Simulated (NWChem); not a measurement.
```json
[
 {"": "A", "SMILES": "[SiH2]1C=N[SiH2]1", "formula": "CH5NSi2", "geometry optimised at": "PBE0/def2-SVP"},
 {"": "B", "SMILES": "[SiH3][SiH2]Cl", "formula": "Si2H5Cl", "geometry optimised at": "PBE0/def2-SVP"},
 {"": "C", "SMILES": "[F][Zr]([F])([F])[Cl]", "formula": "ZrClF3", "geometry optimised at": "PBE0/def2-SVP"},
 {"": "D", "SMILES": "[OH][W]([F])([F])([F])=[O]", "formula": "WHO2F3", "geometry optimised at": "PBE0/def2-SVP"}
]
```

Rank by dipole moment, lowest first, as NWChem gives it at KT2/def2-SVP; def2 core potentials past Kr. Flexible species stand in one conformer each, which need not be the lowest.

C (0.16 D), B (1.31 D), A (1.57 D), D (3.30 D)
